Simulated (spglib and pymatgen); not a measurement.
Space group Fm-3m (No. 225); a = b = c = 8.742 Å, α = β = γ = 90.00°

| atom | site | symmetry | x | y | z |
|---|---|---|---|---|---|
| Rb | 8c | -43m | 0.2500 | 0.2500 | 0.2500 |
| Na | 4b | m-3m | 0.5000 | 0.5000 | 0.5000 |
| Pd | 4a | m-3m | 0.0000 | 0.0000 | 0.0000 |
| F | 24e | 4m.m | 0.0000 | 0.0000 | 0.2363 |

Q: Which lines does a powder of this crystal give with Cu Kα1 radiation (λ = 1.54056 Å)?

A: Simulated powder pattern, Cu Kα1, λ = 1.54056 Å (kinematic, ideal powder, no thermal factors, no anomalous dispersion; the 30 strongest lines at most, above 1 %, up to 2θ = 90°):

```json
[
 {"2θ (°)": "17.56", "d (Å)": "5.047", "I/Imax (%)": "29", "hkl": "(111)"},
 {"2θ (°)": "28.86", "d (Å)": "3.091", "I/Imax (%)": "100", "hkl": "(220)"},
 {"2θ (°)": "33.99", "d (Å)": "2.636", "I/Imax (%)": "12", "hkl": "(311)"},
 {"2θ (°)": "35.55", "d (Å)": "2.523", "I/Imax (%)": "13", "hkl": "(222)"},
 {"2θ (°)": "41.28", "d (Å)": "2.185", "I/Imax (%)": "46", "hkl": "(400)"},
 {"2θ (°)": "45.17", "d (Å)": "2.005", "I/Imax (%)": "3.8", "hkl": "(331)"},
 {"2θ (°)": "51.15", "d (Å)": "1.784", "I/Imax (%)": "39", "hkl": "(422)"},
 {"2θ (°)": "54.50", "d (Å)": "1.682", "I/Imax (%)": "5.5", "hkl": "(511)+(333)"},
 {"2θ (°)": "59.80", "d (Å)": "1.545", "I/Imax (%)": "27", "hkl": "(440)"},
 {"2θ (°)": "62.84", "d (Å)": "1.478", "I/Imax (%)": "5.0", "hkl": "(531)"},
 {"2θ (°)": "67.74", "d (Å)": "1.382", "I/Imax (%)": "17", "hkl": "(620)"},
 {"2θ (°)": "70.59", "d (Å)": "1.333", "I/Imax (%)": "1.4", "hkl": "(533)"},
 {"2θ (°)": "71.54", "d (Å)": "1.318", "I/Imax (%)": "3.4", "hkl": "(622)"},
 {"2θ (°)": "75.25", "d (Å)": "1.262", "I/Imax (%)": "8.5", "hkl": "(444)"},
 {"2θ (°)": "77.99", "d (Å)": "1.224", "I/Imax (%)": "2.8", "hkl": "(551)+(711)"},
 {"2θ (°)": "82.51", "d (Å)": "1.168", "I/Imax (%)": "20", "hkl": "(642)"},
 {"2θ (°)": "85.19", "d (Å)": "1.138", "I/Imax (%)": "2.4", "hkl": "(553)+(731)"},
 {"2θ (°)": "89.65", "d (Å)": "1.093", "I/Imax (%)": "4.0", "hkl": "(800)"}
]
```

Structure: Materials Project mp-1113670, relaxed with DFT. (spglib and pymatgen; tolerance 0.01 Å.)
